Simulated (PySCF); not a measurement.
Gas-phase reaction: SnH₂Cl₂ + H₂ ⇌ SnH₂ + 2 HCl

Energies from PySCF (xtb for GFN2), thermal terms from the rigid-rotor harmonic-oscillator model, ideal gas at 1 bar. † marks an energy on the PBE0/def2-TZVP geometry and frequencies; other levels use their own. CCSD(T) freezes the core. All species are closed-shell singlets. Sn: scalar-relativistic def2 core potential, no spin-orbit coupling. SnH₂Cl₂, SnH₂: computed as isolated molecules; such fragments, hydroxides, amides, oligomers or adducts are transient or little studied in the gas. CCSD(T) isn't extrapolated to the basis-set limit.

CCSD(T)/def2-TZVPP† gives ΔH°(298 K) = 223 kJ.

Q: What do GFN2-xTB, PBE0/def2-TZVP, ωB97M-V/def2-TZVP† give?

A: GFN2-xTB: 103 kJ; PBE0/def2-TZVP: 232 kJ; ωB97M-V/def2-TZVP†: 237 kJ. For scale, ΔH°(298 K) is 223 kJ at this level, 237 kJ at ωB97M-V/def2-TZVP†, and runs from 103 to 264 kJ over the 18 levels computed.
